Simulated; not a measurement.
# Does the electron-affinity rule predict the gap of a two-layer stack? 7 stacks

Anderson's rule lines up two layers by their vacuum levels, so the stack's gap would be the smaller ionisation energy less the larger affinity. How near is that to a calculation of the stack itself?

**Method.** Plane waves with PAW datasets (the program's set soft_2), PBE with a dispersion term. Cell and atoms of each layer and stack are relaxed; single points with 18 Å of vacuum and a dipole correction give bands and vacuum levels. For the rule, the free layers' edges are taken on the faces that meet. The two layers of a stack share one relaxed lattice constant. IE and EA are the depths of the valence and conduction edges under the vacuum level. Type I has both edges on one layer, type II on different layers, and type III an overlap.

The runs side by side:

```
lower layer     upper layer  IE, EA lower (eV)  IE, EA upper (eV)  type by the rule  gap by the rule (eV)  gap of the stack (eV)  strain lower, upper (%)
   1T-ZrSSe        1T-SnSSe         5.77, 5.14         5.98, 5.05                 I                  0.63                   0.68               +0.5, −0.7
   1T-PdTe2        1T-SrCl2         4.48, 4.35         8.01, 2.15                 I                  0.13                   0.33               +3.8, −6.5
    1T-MgI2  H-GeGe-H chair         6.34, 2.70         4.89, 3.78                 I                  1.11                   0.99               −1.2, +0.9
    1T-NiS2        2H-MoSSe         5.73, 5.21         5.23, 3.56                II                  0.02                   0.11               −1.7, +1.3
   2H-MoSSe         2H-WSTe         6.00, 4.33         4.32, 3.00               III                  none                   0.16               +1.7, −1.8
    2H-WSSe    Hf2CO2 MXene         5.76, 3.97         5.37, 4.40                 I                  0.97                   0.94               +0.9, −0.4
   1T-PtSSe        2H-MoTe2         6.34, 4.79         4.83, 3.64                II                  0.04                   0.41               −1.5, +1.8
```

**Answer.** For the 6 stacks with a gap both by the rule and in the calculation, it misses by 0.14 eV on average; the stack's gap is the smaller in 2 of them, and 5 lie within 0.2 eV. Among these the largest miss is 1T-PtSSe under 2H-MoTe2, +0.37 eV (stack less rule), where the layers are strained by −1.5 and +1.8 %. Where the rule has the bands overlap (1 of 7), the calculation still finds a gap in 1, of up to 0.16 eV. Worked for the first row: the smaller ionisation energy, 5.77 eV, less the larger affinity, 5.14 eV, gives 0.63 eV. The rule leaves out strain, the dipole that forms at the contact and the mixing of the layers' orbitals.

**Limits.** PBE gaps usually lie under quasiparticle gaps, and spin-orbit coupling and excitons are left out. The layers are built from prototypes, and no phonons were run to test their stability; OH-capped layers and open-shell layers run without spin are not listed. In the rows with elements from Sb on, spin-orbit coupling can change gaps by tenths of an eV. The terminations sit over the metal atoms of the far layer; the site over carbon or nitrogen, which some of these compounds prefer, was not run. Janus layers lie with the first anion of their name on top; for α-M2X3 layers the polarisation points as built, and turning it over would change the edges. One stacking was run for each pair, and types within a tenth of an eV of a border are uncertain. The table is a selection: not every member that was run is listed.

Measured cost of this study's runs, whether or not they are used above (cutoff 420 eV):

| run | level | formula | atoms | k-mesh | hardware | runs | wall time |
| --- | --- | --- | --- | --- | --- | --- | --- |
| cell relaxation | PBE-D3(BJ) | ZrSnSe2S2; MgGe2H2I2; TeMoWSeS2 | 6 to 7 | 12×12×1 | 2 threads of Intel Xeon at 2.50GHz (Skylake/Cascade Lake), shared host | 3 | 7.5 to 12 min each |
| SCF, bands and DOS | PBE-D3(BJ) | ZrSnSe2S2; MgGe2H2I2; TeMoWSeS2 | 6 to 7 | 12×12×1 to 18×18×1 | 2 threads of Intel Xeon at 2.50GHz (Skylake/Cascade Lake), shared host | 3 | 71 to 84 s each |
| SCF and bands | PBE-D3(BJ) | ZrSnSe2S2; MgGe2H2I2; TeMoWSeS2 | 6 to 7 | 12×12×1 to 18×18×1 | 2 threads of Intel Xeon at 2.50GHz (Skylake/Cascade Lake), shared host | 6 | 73 to 95 s each |
| cell relaxation | PBE-D3(BJ) | ZrSeS | 3 | 12×12×1 | 2 threads of AMD EPYC 7R13 (Zen 3), shared host | 1 | 41 s |
| SCF, bands and DOS | PBE-D3(BJ) | ZrSeS | 3 | 12×12×1 | 2 threads of AMD EPYC 7R13 (Zen 3), shared host | 1 | 7.3 s |
| SCF and bands | PBE-D3(BJ) | ZrSeS | 3 | 12×12×1 | 2 threads of AMD EPYC 7R13 (Zen 3), shared host | 2 | 7.5 s each |
| cell relaxation | PBE-D3(BJ) | SnSeS; GeH; NiMoSeS3 | 3 to 6 | 12×12×1 | 2 threads of Arm Neoverse V1, shared host | 3 | 31 s to 3.3 min each |
| SCF, bands and DOS | PBE-D3(BJ) | SnSeS; GeH; NiMoSeS3 | 3 to 6 | 12×12×1 to 18×18×1 | 2 threads of Arm Neoverse V1, shared host | 3 | 10 to 45 s each |
| SCF and bands | PBE-D3(BJ) | SnSeS; GeH; NiMoSeS3 | 3 to 6 | 12×12×1 to 18×18×1 | 2 threads of Arm Neoverse V1, shared host | 6 | 11 to 48 s each |
| cell relaxation | PBE-D3(BJ) | SrTe2PdCl2 | 6 | 12×12×1 | 4 threads of AMD EPYC 9R14 (Zen 4), shared host | 1 | 79 s |
| SCF, bands and DOS | PBE-D3(BJ) | SrTe2PdCl2 | 6 | 12×12×1 | 4 threads of AMD EPYC 9R14 (Zen 4), shared host | 2 | 19 to 21 s each |
| SCF and bands | PBE-D3(BJ) | SrTe2PdCl2 | 6 | 12×12×1 | 4 threads of AMD EPYC 9R14 (Zen 4), shared host | 3 | 13 s each |
| relaxation of atoms | PBE-D3(BJ) | SrTe2PdCl2 | 6 | 12×12×1 | 4 threads of AMD EPYC 9R14 (Zen 4), shared host | 2 | 21 to 29 s each |
| SCF and bands | PBE, spin-orbit | SrTe2PdCl2 | 6 | 12×12×1 | 4 threads of AMD EPYC 9R14 (Zen 4), shared host | 2 | 73 s to 1.8 min each |
| cell relaxation | PBE-D3(BJ) | various | 3 to 5 | 12×12×1 | 2 threads of Arm Neoverse V2, shared host | 4 | 41 to 85 s each |
| SCF, bands and DOS | PBE-D3(BJ) | various | 3 to 5 | 12×12×1 to 18×18×1 | 2 threads of Arm Neoverse V2, shared host | 4 | 15 to 36 s each |
| SCF and bands | PBE-D3(BJ) | various | 3 to 5 | 12×12×1 to 18×18×1 | 2 threads of Arm Neoverse V2, shared host | 7 | 16 to 30 s each |
| SCF and bands | PBE-D3(BJ) | SrCl2 | 3 | 12×12×1 | 2 threads of Arm Neoverse V2, overloaded host | 3 | 27 to 31 s each |
| SCF, bands and DOS | PBE-D3(BJ) | SrCl2 | 3 | 12×12×1 | 2 threads of Arm Neoverse V2, overloaded host | 1 | 41 s |
| relaxation of atoms | PBE-D3(BJ) | SrCl2 | 3 | 12×12×1 | 2 threads of Arm Neoverse V2, shared host | 2 | 30 s each |
| cell relaxation | PBE-D3(BJ) | NiS2 | 3 | 12×12×1 | 2 threads of Arm Neoverse N1, shared host | 1 | 79 s |
| SCF, bands and DOS | PBE-D3(BJ) | NiS2 | 3 | 18×18×1 | 2 threads of Arm Neoverse N1, shared host | 2 | 55 to 59 s each |
| SCF and bands | PBE-D3(BJ) | NiS2 | 3 | 18×18×1 | 2 threads of Arm Neoverse N1, shared host | 4 | 36 to 38 s each |
| relaxation of atoms | PBE-D3(BJ) | NiS2 | 3 | 12×12×1 | 2 threads of Arm Neoverse N1, shared host | 2 | 22 to 25 s each |
| cell relaxation | PBE-D3(BJ) | MoSeS; PtSeS | 3 | 12×12×1 | 2 threads of Intel Xeon 6975P-C (Granite Rapids), shared host | 2 | 27 to 31 s each |
| SCF, bands and DOS | PBE-D3(BJ) | MoSeS; PtSeS | 3 | 18×18×1 | 2 threads of Intel Xeon 6975P-C (Granite Rapids), shared host | 3 | 9.8 to 17 s each |
| SCF and bands | PBE-D3(BJ) | MoSeS; PtSeS | 3 | 18×18×1 | 2 threads of Intel Xeon 6975P-C (Granite Rapids), shared host | 5 | 8.1 to 10 s each |
| SCF and bands | PBE, spin-orbit | MoSeS | 3 | 12×12×1 | 2 threads of Intel Xeon 6975P-C (Granite Rapids), shared host | 2 | 27 s each |
| cell relaxation | PBE-D3(BJ) | TeWS | 3 | 12×12×1 | 2 threads of Intel Xeon Platinum 8488C (Sapphire Rapids), shared host | 1 | 38 s |
| SCF, bands and DOS | PBE-D3(BJ) | TeWS | 3 | 18×18×1 | 2 threads of Intel Xeon Platinum 8488C (Sapphire Rapids), shared host | 1 | 10 s |
| SCF and bands | PBE-D3(BJ) | TeWS | 3 | 18×18×1 | 2 threads of Intel Xeon Platinum 8488C (Sapphire Rapids), shared host | 2 | 12 s each |
| cell relaxation | PBE-D3(BJ) | Hf2WCSeSO2 | 8 | 12×12×1 | 2 threads of AMD EPYC (Zen 3), shared host | 1 | 15 min |
| SCF, bands and DOS | PBE-D3(BJ) | Hf2WCSeSO2 | 8 | 18×18×1 | 2 threads of AMD EPYC (Zen 3), shared host | 1 | 2.1 min |
| SCF and bands | PBE-D3(BJ) | Hf2WCSeSO2 | 8 | 18×18×1 | 2 threads of AMD EPYC (Zen 3), shared host | 2 | 3 to 3.2 min each |
| cell relaxation | PBE-D4 | WSeS | 3 | 12×12×1 | 2 threads of Intel Xeon 6975P-C (Granite Rapids), shared host | 1 | 30 s |
| SCF, bands and DOS | PBE-D4 | WSeS | 3 | 18×18×1 | 2 threads of Intel Xeon 6975P-C (Granite Rapids), shared host | 2 | 21 s each |
| SCF and bands | PBE-D4 | WSeS | 3 | 18×18×1 | 2 threads of Intel Xeon 6975P-C (Granite Rapids), shared host | 4 | 11 to 12 s each |
| relaxation of atoms | PBE-D4 | WSeS | 3 | 12×12×1 | 2 threads of Intel Xeon 6975P-C (Granite Rapids), shared host | 2 | 9.1 to 9.2 s each |
| cell relaxation | PBE-D3(BJ) | Te2MoPtSeS | 6 | 12×12×1 | 4 threads of Arm Neoverse N1, shared host | 1 | 4.5 min |
| SCF, bands and DOS | PBE-D3(BJ) | Te2MoPtSeS | 6 | 18×18×1 | 4 threads of Arm Neoverse N1, shared host | 1 | 58 s |
| SCF and bands | PBE-D3(BJ) | Te2MoPtSeS | 6 | 18×18×1 | 4 threads of Arm Neoverse N1, shared host | 2 | 60 to 62 s each |
| cell relaxation | PBE-D4 | Te2Mo | 3 | 12×12×1 | 2 threads of Arm Neoverse N1, shared host | 1 | 96 s |
| SCF, bands and DOS | PBE-D4 | Te2Mo | 3 | 18×18×1 | 2 threads of Arm Neoverse N1, shared host | 2 | 50 to 56 s each |
| SCF and bands | PBE-D4 | Te2Mo | 3 | 18×18×1 | 2 threads of Arm Neoverse N1, shared host | 4 | 38 to 41 s each |

[Logs are printed without paths, hosts, clocks, repeated set-up lines and the standing remarks that a program may print on its own settings, such as how far it seeks lower states.]
